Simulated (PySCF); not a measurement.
Gas-phase reaction: BF2 + 3 Cl = BCl3 + 2 F

Computed with PySCF (xtb for GFN2) and rigid-rotor harmonic-oscillator thermochemistry at 1 bar. Table values come from the NASA 1993 polynomials. After a fit of one offset per element over all species, the range-separated, M06-2X, PBE0/def2-QZVP and CCSD(T)/def2-TZVPP enthalpies, where run, lie to one side of the table for BF2 (+92 kJ/mol): a fault of the table's entry, another state or a shared error of the levels is possible; this was not checked at source. † marks an energy on the PBE0/def2-TZVP geometry and frequencies; other levels use their own. CCSD(T) freezes the core. Open shells (unrestricted): BF2 (multiplicity 2), Cl (multiplicity 2, electronic degeneracy 6), F (multiplicity 2, electronic degeneracy 6); the rest are closed-shell singlets. GFN2 has no spin-polarisation term. Spin-orbit splitting is ignored; it lowers the true energy and changes the entropy of Cl, F. For this reaction the table lies outside the span of B3LYP, CCSD(T), M06-2X, MP2, PBE0, r2SCAN, ωB97M-V, ωB97X-V in their largest bases here; which side is off was not settled. CCSD(T) isn't extrapolated to the basis-set limit; its ΔH°(298 K) is -110.5 kJ in def2-SVP and -108.8 kJ in def2-TZVPP. The harmonic model lacks anharmonicity and excited electronic states, which grow with temperature; levels with a mode under 35 cm⁻¹ are left out. The table's entry may be an old estimate for BF2 (not checked at source).

log10 K (1 bar standard state):

```csv
T (K),table,BLYP/def2-TZVP†,CCSD(T)/def2-SVP†,CCSD(T)/def2-TZVPP†,GFN2-xTB,M06-2X/def2-TZVP†
600,-5.5,-2.6,2.3,2.2,8.1,2.1
800,-5.8,-3.7,0.0,-0.2,4.3,-0.2
1600,-6.4,-5.3,-3.5,-3.6,-1.1,-3.6
2000,-6.5,-5.6,-4.2,-4.2,-2.2,-4.3
2500,-6.6,-5.9,-4.7,-4.7,-3.1,-4.8
```
Ten kJ in ΔG° is worth 0.87 decades in K at 600 K and 0.21 at 2500 K.
